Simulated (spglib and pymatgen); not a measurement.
Space group I-42d (No. 122); a = 5.937 Å, b = 5.937 Å, c = 9.571 Å, α = 90.00°, β = 90.00°, γ = 90.00°

```csv
atom,site,symmetry,x,y,z
Ge,4a,-4..,0.0000,0.0000,0.0000
Se,8d,.2.,0.2500,0.2620,0.3750
```

All Se atoms are moved by 0.15 Å along [001], the rest is kept.

Problem. What space group results, and how do the sites split?

Solution. Orthorhombic, point group mm2 (order 4, from 8), Pearson symbol oF24. Geometry alone; nothing is said of energy. Sites in one of the equivalent settings:

Space group Fdd2 (No. 43); a = b = 8.396 Å, c = 9.571 Å, α = β = γ = 90.00°

| atom | site | symmetry | x | y | z |
|---|---|---|---|---|---|
| Ge | 8a | ..2 | 0.0000 | 0.0000 | 0.2500 |
| Se | 16b | 1 | 0.2440 | 0.0060 | 0.3907 |

The structure is the DFT-relaxed one (GGA, GGA+U or r2SCAN) of Materials Project entry mp-10074. (spglib and pymatgen; tolerance 0.01 Å.)
